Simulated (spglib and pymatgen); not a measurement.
## ZrSb structure problem

The cell below is in an arbitrary setting: basis, origin, orientation and order of atoms are not standard.

```
ZrSb
1.0
    0.00000     5.67076     5.67076
    0.00000     0.00000     5.67076
    5.67076    -5.67076     5.67076
Sb Zr
4 4
Direct
  0.53701   0.22074   0.33903
  0.22349   0.72074   0.83903
  0.35053   0.28018   0.65255
  0.03701   0.40722   0.15255
  0.75017   0.48090   0.35237
  0.53701   0.62038   0.63921
  0.82385   0.12038   0.13921
  0.03701   0.40722   0.85237
```

Q: Find the space group, the conventional cell and the occupied Wyckoff positions.

A: Cubic, point group 23, Pearson symbol cP8; the primitive cell holds 8 atoms. Sites, in one of the equivalent choices of origin:

Space group P2₁3 (No. 198); a = b = c = 5.671 Å, α = β = γ = 90.00°

```json
[
 {"atom": "Zr", "site": "4a", "symmetry": ".3.", "x": "0.1434", "y": "0.1434", "z": "0.1434"},
 {"atom": "Sb", "site": "4a", "symmetry": ".3.", "x": "0.8432", "y": "0.8432", "z": "0.8432"}
]
```

Coordinates from mp-569671 of the Materials Project (computed, not measured). By spglib and pymatgen, symprec 0.01 Å.
